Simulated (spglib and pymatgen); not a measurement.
K2EuAgCl6: a form to analyse

A powder of K2EuAgCl6 is cubic.

Simulated powder pattern, Co Kα, λ = 1.79026 Å (kinematic, ideal powder, no thermal factors, no anomalous dispersion; the 18 strongest lines at most, above 1 %, up to 2θ = 90°):

```json
[
 {"2θ (°)": "16.55", "I/Imax (%)": "3.2"},
 {"2θ (°)": "19.14", "I/Imax (%)": "100"},
 {"2θ (°)": "27.19", "I/Imax (%)": "99"},
 {"2θ (°)": "32.00", "I/Imax (%)": "2.8"},
 {"2θ (°)": "38.83", "I/Imax (%)": "84"},
 {"2θ (°)": "42.48", "I/Imax (%)": "1.8"},
 {"2θ (°)": "43.64", "I/Imax (%)": "50"},
 {"2θ (°)": "48.05", "I/Imax (%)": "44"},
 {"2θ (°)": "56.09", "I/Imax (%)": "54"},
 {"2θ (°)": "59.82", "I/Imax (%)": "25"},
 {"2θ (°)": "63.42", "I/Imax (%)": "19"},
 {"2θ (°)": "70.31", "I/Imax (%)": "18"},
 {"2θ (°)": "73.64", "I/Imax (%)": "11"},
 {"2θ (°)": "76.92", "I/Imax (%)": "22"},
 {"2θ (°)": "79.34", "I/Imax (%)": "1.0"},
 {"2θ (°)": "83.35", "I/Imax (%)": "8.6"},
 {"2θ (°)": "86.53", "I/Imax (%)": "15"},
 {"2θ (°)": "89.69", "I/Imax (%)": "12"}
]
```

Q: Index the lines and give the lattice centring and cell parameters.

A: With 1/d² = (h² + k² + l²)/a², the values of sin²θ stand in the ratios 3 : 4 : 8 : 11 : 16 : 19 : 20 : 24 : 32 : 36 : 40 : 48 : 52 : 56 : 59 : 64 : 68 : 72. Centring F, a = b = c = 10.7703 Å, α = β = γ = 90.00°. Lines: 16.55° (111), 19.14° (200), 27.19° (220), 32.00° (311), 38.83° (400), 42.48° (331), 43.64° (420), 48.05° (422), 56.09° (440), 59.82° (442)+(600), 63.42° (620), 70.31° (444), 73.64° (640), 76.92° (642), 79.34° (731)+(553), 83.35° (800), 86.53° (644)+(820), 89.69° (822)+(660). The structure behind the pattern has space group Fm-3m (No. 225); the lines alone need not fix it.

Coordinates from mp-1112472 of the Materials Project (computed, not measured). Worked out with spglib and pymatgen to 0.01 Å.
